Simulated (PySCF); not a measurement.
Gas-phase reaction: AlO + O₂ + 3 H ⇌ Al(OH)₃

Method: PySCF energies plus ideal-gas RRHO corrections (1 bar). † marks an energy on the PBE0/def2-TZVP geometry and frequencies; other levels use their own. Open shells (unrestricted): AlO (multiplicity 2), O₂ (multiplicity 3), H (multiplicity 2); the rest are closed-shell singlets. Al(OH)₃: computed as isolated molecules; such fragments, hydroxides, amides, oligomers or adducts are transient or little studied in the gas.

PBE/def2-TZVP† gives ΔH°(298 K) = -1564 kJ.

Task: What do PBE/def2-SVP, ωB97M-V/def2-TZVP†, BLYP/def2-TZVP† give?

Result: PBE/def2-SVP: -1533 kJ; ωB97M-V/def2-TZVP†: -1683 kJ; BLYP/def2-TZVP†: -1566 kJ. For scale, ΔH°(298 K) is -1564 kJ at this level, -1683 kJ at ωB97M-V/def2-TZVP†, and runs from -2016 to -1533 kJ over the 14 levels computed.
